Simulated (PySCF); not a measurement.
Gas-phase reaction: 2 InHCl2 + 2 Cl = 2 InCl3 + H2

Energies from PySCF, thermal terms from the rigid-rotor harmonic-oscillator model, ideal gas at 1 bar. † marks an energy on the PBE0/def2-TZVP geometry and frequencies. MP2 and CCSD(T) freeze the core. Open shells (unrestricted): Cl (multiplicity 2); the rest are closed-shell singlets. Spin-orbit splitting is ignored; it lowers the true energy and changes the entropy of Cl. B3LYP is the form with VWN-RPA correlation. In: scalar-relativistic def2 core potential, no spin-orbit coupling. InHCl2: computed as isolated molecules; such fragments, hydroxides, amides, oligomers or adducts are transient or little studied in the gas. MP2 isn't extrapolated to the basis-set limit. CCSD(T) isn't extrapolated to the basis-set limit.

| level | ΔH°(298 K), kJ |
|---|---|
| B3LYP/def2-TZVP† | -556 |
| BLYP/def2-TZVP† | -556 |
| CCSD(T)/def2-TZVPP† | -569 |
| M06-2X/def2-TZVP† | ? |
| MP2/def2-TZVPP† | ? |
| PBE0/def2-SVP† | -568 |
| r2SCAN/def2-TZVP† | ? |

### Question
Complete the blanks.

### Answer

- M06-2X/def2-TZVP†, ΔH°(298 K), kJ: -610
- MP2/def2-TZVPP†, ΔH°(298 K), kJ: -610
- r2SCAN/def2-TZVP†, ΔH°(298 K), kJ: -593
